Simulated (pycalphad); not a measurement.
An equivalent pycalphad script:

```python
from pycalphad import Database, equilibrium, calculate, variables as v
import numpy as np
db = Database('COST507.tdb')
comps = ['CU', 'FE', 'VA']
phases = ['BCC_A2', 'FCC_A1', 'LIQUID']
eq = equilibrium(db, comps, phases, {v.X('FE'): 0.003, v.T: np.arange(2050, 499, -40), v.P: 101325, v.N: 1}, output=['HM', 'SM'])
```

Computed with pycalphad from the COST 507 light-alloy database (1999), at 1 atm. The data set is of 1999 and partly superseded. Phase fractions are per mole of atoms. Diffusion is slow at the low end, where real alloys seldom reach equilibrium.

Results at three of the temperatures:

```
T = 1730.00 K, P = 101325 Pa, N = 1 mol of atoms
G = -104165 J/mol, H = 54424 J/mol, S = 91.67 J/(mol K)  (SER reference)
chemical potentials (J/mol): Cu -104034, Fe -147654
phase             fraction      x(Cu)      x(Fe)
LIQUID              1.0000     0.9970     0.0030
```

```
T = 1570.00 K, P = 101325 Pa, N = 1 mol of atoms
G = -89738 J/mol, H = 49398 J/mol, S = 88.62 J/(mol K)  (SER reference)
chemical potentials (J/mol): Cu -89636, Fe -123682
phase             fraction      x(Cu)      x(Fe)
LIQUID              1.0000     0.9970     0.0030
```

```
T = 690.00 K, P = 101325 Pa, N = 1 mol of atoms
G = -27627 J/mol, H = 10214 J/mol, S = 54.84 J/(mol K)  (SER reference)
chemical potentials (J/mol): Cu -27638, Fe -23952
phase             fraction      x(Cu)      x(Fe)
FCC_A1              0.9972     0.9998   0.000175
BCC_A2              0.0028   0.000293     0.9997
```

Changes of the phase set, refined by bisection:

| T (K) | phases above | phases below |
|---|---|---|
| 1359.2 | LIQUID | FCC_A1 + LIQUID |
| 1358.8 | FCC_A1 + LIQUID | FCC_A1 |
| 923.5 | FCC_A1 | BCC_A2 + FCC_A1 |

FCC_A1 is fcc; BCC_A2 is bcc.
